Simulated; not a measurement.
Dissociation curve of H₂O, SMILES O, singlet. The O1–H3 bond (O1 also carries H; H3 carries nothing else) is pulled apart rigidly from the PBE0/def2-TZVP optimised geometry.

Calculation: FIC MRCISD+Q on CASSCF(8,6)/cc-pVTZ, frozen core.

**Question.** Relative to R = 0.96 Å, what are the energies at R = 1.00, 1.01, 1.56, 2.13 Å?

**Answer.** 1.0 kcal/mol at 1.00 Å, 1.5 kcal/mol at 1.01 Å, 69.9 kcal/mol at 1.56 Å, 110.7 kcal/mol at 2.13 Å.
